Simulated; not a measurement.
A self-consistent single point of CaS (Fm-3m, 2 atoms in the cell) with the unnamed code.

Computed with PBEsol, harder PAW files (source: dft) made with PBE (plane waves; the unnamed code).

The change in words: lattice scaled by 0.98; basis.ecutwfc: 420 eV → 440 eV; hamiltonian.pseudopotentials: {kind: paw} (the program's default PAW files) → {kind: paw, source: dft}. Reference geometry:
```
CaS
1.0
    0.00000     2.83647     2.83647
    2.83647     0.00000     2.83647
    2.83647     2.83647     0.00000
Ca S
1 1
Cartesian
  0.00000   0.00000   0.00000
  2.83647   2.83647   2.83647
```

Reference input (self-consistent single point, DFT, PBEsol, plane waves, default PAW files made with PBE): basis.ecutwfc = 420 eV; kpoints.mp_grid.grid = 8 8 8; hamiltonian.xc = pbesol; hamiltonian.pseudopotentials = {kind: paw} (the program's default PAW files); scf.occupations.method = fermi_dirac; scf.occupations.width = 0.01 eV. This run's input differs from it in these lines:

Input for the unnamed code:
```diff
@@ -2,5 +2,5 @@
   lattice:
-    - [0.00000000, 2.83646500, 2.83646500]
-    - [2.83646500, 0.00000000, 2.83646500]
-    - [2.83646500, 2.83646500, 0.00000000]
+    - [0.00000000, 2.77973600, 2.77973600]
+    - [2.77973600, 0.00000000, 2.77973600]
+    - [2.77973600, 2.77973600, 0.00000000]
   atoms:
@@ -9,3 +9,3 @@
 basis:
-  ecutwfc: 420.0
+  ecutwfc: 440.0
 kpoints:
@@ -14,3 +14,3 @@
   xc: pbesol
-  pseudopotentials: { kind: paw }
+  pseudopotentials: { kind: paw, source: dft }
 scf:
```

Log, with long lists cut:

```
SCF iter   1: F=—  HF=-2683.371339 eV  |F-HF|=—  |Δ(HF+E_count)|=         —  Δρ=4.22e-2  dr2=1.01e0  ethr=3.10e-3  ⟨swp⟩=7.7  Hψ=2801  notcnv=0
all-band conjugate gradients solve this SCF's bands
preconditioner: auto → none
SCF iter   2: F=—  HF=-2683.020918 eV  |F-HF|=—  |Δ(HF+E_count)|=   3.50e-1  Δρ=1.59e-2  dr2=1.18e-1  ethr=3.10e-3  ⟨swp⟩=3.0  Hψ=991  notcnv=0
SCF iter   3: F=—  HF=-2682.999772 eV  |F-HF|=—  |Δ(HF+E_count)|=   2.11e-2  Δρ=6.92e-3  dr2=1.43e-2  ethr=7.38e-4  ⟨swp⟩=2.2  Hψ=575  notcnv=0
SCF iter   4: F=—  HF=-2683.000894 eV  |F-HF|=—  |Δ(HF+E_count)|=   1.12e-3  Δρ=2.20e-3  dr2=2.00e-3  ethr=8.95e-5  ⟨swp⟩=2.5  Hψ=519  notcnv=0
SCF iter   5: F=—  HF=-2683.001159 eV  |F-HF|=—  |Δ(HF+E_count)|=   2.65e-4  Δρ=3.14e-4  dr2=4.31e-5  ethr=1.25e-5  ⟨swp⟩=2.5  Hψ=599  notcnv=0
SCF iter   6: F=—  HF=-2683.001183 eV  |F-HF|=—  |Δ(HF+E_count)|=   2.40e-5  Δρ=3.86e-5  dr2=6.18e-7  ethr=2.69e-7  ⟨swp⟩=2.1  Hψ=530  notcnv=0
SCF iter   7: F=-2683.001183 eV  HF=-2683.001183 eV  |F-HF|=1.18e-8  |Δ(HF+E_count)|=   1.34e-7  Δρ=1.36e-5  dr2=3.84e-8  ethr=6.25e-10  ⟨swp⟩=6.3  Hψ=1824  notcnv=0
SCF 1 converged in 7 iterations: F = -2683.001183 eV  dr2 = 3.84e-8
Free energy (F): -2683.001183 eV
Internal energy: -2683.001183 eV  (E = F + TS)
E sigma→0 (E₀):  -2683.001183 eV
Fermi energy:    7.724498 eV
--- Forces (eV/Å), atoms counted from 1 ---
  atom   1  Ca    -0.00000000     0.00000000     0.00000000
  atom   2  S     -0.00000000     0.00000000    -0.00000000
--- Stress (GPa, compression-positive) ---
        2.640441       0.000000       0.000000
        0.000000       2.640441      -0.000000
       -0.000000       0.000000       2.640441
  P = ⅓ Tr σ = 2.6404 GPa (26.404 kbar)
  The stress holds the Pulay correction. Without it, at fixed plane waves, as pw.x and ABINIT print it: P = 2.4582 GPa
```

The run converged in 7 iterations. Against the reference run the pressure goes from -1.25 to 2.64 GPa and the gap on the mesh goes from 2.211 to 2.053 eV.

The starting cell has typed, rounded lattice constants, without a prior relaxation at this level. Its lattice was rescaled by up to half a per cent. For this run, on top of that: lattice scaled by 0.98. The unnamed code's pressure includes its estimate of the finite-basis (Pulay) stress. The cutoff lies below the one recommended for these files.
